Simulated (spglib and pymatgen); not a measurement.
This cell was written in a non-standard basis with a shifted origin.

```
CELL_PARAMETERS angstrom
     -1.51072    -0.13074     2.98403
      8.08602    -5.78942     1.96273
     -0.23887     1.55784     5.57920
ATOMIC_POSITIONS crystal
  Cl 0.18790 0.60159 0.96964
  Cl 0.91170 0.96349 0.27440
  Zr 0.28754 0.15141 0.41982
  Zr 0.81206 0.41367 0.82422
```

### Question
Reduce this cell to its standard setting and name the space group.

### Answer
Trigonal, point group -3m, Pearson symbol hP4; the primitive cell holds 4 atoms. Sites, in one of the equivalent choices of origin:

Space group P-3m1 (No. 164); a = b = 3.347 Å, c = 9.568 Å, α = β = 90.00°, γ = 120.00°

| atom | site | symmetry | x | y | z |
|---|---|---|---|---|---|
| Zr | 2d | 3m. | 0.3333 | 0.6667 | 0.3689 |
| Cl | 2d | 3m. | 0.6667 | 0.3333 | 0.1810 |

Coordinates from mp-1067974 of the Materials Project (computed, not measured). (spglib and pymatgen; tolerance 0.01 Å.)
